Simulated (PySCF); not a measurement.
Gas-phase reaction: 2 InBr3 + 4 Cl ⇌ 2 InCl2 + 3 Br2

Method: PySCF energies plus ideal-gas RRHO corrections (1 bar). † marks an energy on the PBE0/def2-TZVP geometry and frequencies; other levels use their own. MP2 freezes the core. Open shells (unrestricted): Cl (multiplicity 2, electronic degeneracy 6), InCl2 (multiplicity 2); the rest are closed-shell singlets. Spin-orbit splitting is ignored; it lowers the true energy and changes the entropy of Cl. In: scalar-relativistic def2 core potential, no spin-orbit coupling. Br: all electrons, no relativistic terms. InCl2: computed as isolated molecules; such fragments, hydroxides, amides, oligomers or adducts are transient or little studied in the gas. MP2 isn't extrapolated to the basis-set limit; its ΔH°(298 K) is 23.3 kJ in def2-SVP and -93.8 kJ in def2-TZVPP. The harmonic model lacks anharmonicity and excited electronic states, which grow with temperature; levels with a mode under 35 cm⁻¹ are left out. Soft modes under 120 cm⁻¹ make the harmonic entropy rough for InBr3, InCl2.

ΔH° and ΔS° at 298 K: BLYP/def2-TZVP† -223 kJ, -60 J/K; M06-2X/def2-TZVP† -144 kJ, -60 J/K; MP2/def2-SVP† 23 kJ, -60 J/K; PBE/def2-TZVP† -247 kJ, -60 J/K; PBE0/def2-TZVP -164 kJ, -60 J/K.

Task: With the heat capacities included, give log10 K (1 bar) at 500, 800, 1400, 2000, 2500 K from BLYP/def2-TZVP†, M06-2X/def2-TZVP†, MP2/def2-SVP†, PBE/def2-TZVP†, PBE0/def2-TZVP.

Result: 
```json
[
 {"T (K)": "500", "BLYP/def2-TZVP†": "20.1", "M06-2X/def2-TZVP†": "11.8", "MP2/def2-SVP†": "-5.7", "PBE/def2-TZVP†": "22.6", "PBE0/def2-TZVP": "13.9"},
 {"T (K)": "800", "BLYP/def2-TZVP†": "11.0", "M06-2X/def2-TZVP†": "5.9", "MP2/def2-SVP†": "-5.1", "PBE/def2-TZVP†": "12.6", "PBE0/def2-TZVP": "7.2"},
 {"T (K)": "1400", "BLYP/def2-TZVP†": "4.3", "M06-2X/def2-TZVP†": "1.4", "MP2/def2-SVP†": "-4.9", "PBE/def2-TZVP†": "5.2", "PBE0/def2-TZVP": "2.1"},
 {"T (K)": "2000", "BLYP/def2-TZVP†": "1.5", "M06-2X/def2-TZVP†": "-0.6", "MP2/def2-SVP†": "-5.0", "PBE/def2-TZVP†": "2.1", "PBE0/def2-TZVP": "-0.1"},
 {"T (K)": "2500", "BLYP/def2-TZVP†": "0.1", "M06-2X/def2-TZVP†": "-1.6", "MP2/def2-SVP†": "-5.1", "PBE/def2-TZVP†": "0.6", "PBE0/def2-TZVP": "-1.1"}
]
```
